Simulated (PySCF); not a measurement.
Gas-phase reaction: SnBr₂ + 3 Cl = SnCl₃ + Br₂

Method: PySCF energies plus ideal-gas RRHO corrections (1 bar). † marks an energy on the PBE0/def2-TZVP geometry and frequencies. MP2 and CCSD(T) freeze the core. Open shells (unrestricted): Cl (multiplicity 2, electronic degeneracy 6), SnCl₃ (multiplicity 2); the rest are closed-shell singlets. Spin-orbit splitting is ignored; it lowers the true energy and changes the entropy of Cl. Sn: scalar-relativistic def2 core potential, no spin-orbit coupling. Br: all electrons, no relativistic terms. SnCl₃: computed as isolated molecules; such fragments, hydroxides, amides, oligomers or adducts are transient or little studied in the gas. MP2 isn't extrapolated to the basis-set limit; its ΔH°(298 K) is -412.0 kJ in def2-SVP and -472.2 kJ in def2-TZVPP. CCSD(T) isn't extrapolated to the basis-set limit. The harmonic model lacks anharmonicity and excited electronic states, which grow with temperature; levels with a mode under 35 cm⁻¹ are left out. Soft modes under 120 cm⁻¹ make the harmonic entropy rough for SnBr₂, SnCl₃.

ΔH° and ΔS° at 298 K: CCSD(T)/def2-SVP† -386 kJ, -237 J/K; HF/def2-TZVP† -262 kJ, -237 J/K; MP2/def2-TZVPP† -472 kJ, -237 J/K.

### Question
With the heat capacities included, give log10 K (1 bar) at 600, 800, 1000, 1200, 2000 K from CCSD(T)/def2-SVP†, HF/def2-TZVP†, MP2/def2-TZVPP†.

### Answer
```csv
T (K),CCSD(T)/def2-SVP†,HF/def2-TZVP†,MP2/def2-TZVPP†
600,21.2,10.3,28.7
800,12.7,4.6,18.4
1000,7.7,1.2,12.2
1200,4.3,-1.1,8.1
2000,-2.4,-5.7,-0.2
```
